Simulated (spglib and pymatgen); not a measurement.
**Fe4CoSiB2 in I4/mcm**

Space group I4/mcm (No. 140); a = 5.4755 Å, b = 5.4755 Å, c = 10.2901 Å, α = 90.00°, β = 90.00°, γ = 90.00°

```
atom  site  symmetry       x       y       z
----  ----  --------  ------  ------  ------
Fe     16l       ..m  0.3340  0.1660  0.1369
Co      4c     4/m..  0.0000  0.0000  0.0000
Si      4a       422  0.0000  0.0000  0.2500
B       8h      m.2m  0.1210  0.3790  0.0000
```

Q: How many optical modes are there at Γ, of which symmetry, and which show in IR and Raman spectra?

A: Point group 4/mmm, 16 atoms in the primitive cell, 48 modes. Γ = 3A1g + 3A2g + 2B1g + 3B2g + 5Eg + 2A1u + 5A2u + 3B1u + B2u + 8Eu. Acoustic: A2u + Eu. IR active: 4A2u + 7Eu. Raman active: 3A1g + 2B1g + 3B2g + 5Eg. Silent: 3A2g + 2A1u + 3B1u + B2u. (Labels as in phonopy's character tables, standard setting.)

Q: Which tensor components does the point group allow?

A: 
| Item | Result |
|---|---|
| Point group | 4/mmm |
| Centre of inversion | yes |
| Chiral (Sohncke) group | no |
| Spontaneous polarisation | forbidden |
| Dielectric tensor | 2 independent; non-zero ε11, ε22, ε33 |
| Piezoelectric tensor | all zero |
| Elastic tensor | 6 independent; non-zero C11, C12, C13, C22, C23, C33, C44, C55, C66 |

(Cartesian frame: a along x, b in the xy plane; Voigt indices.)

The structure is the DFT-relaxed one (GGA, GGA+U or r2SCAN) of Materials Project entry mp-1105487. By spglib and pymatgen, symprec 0.01 Å.
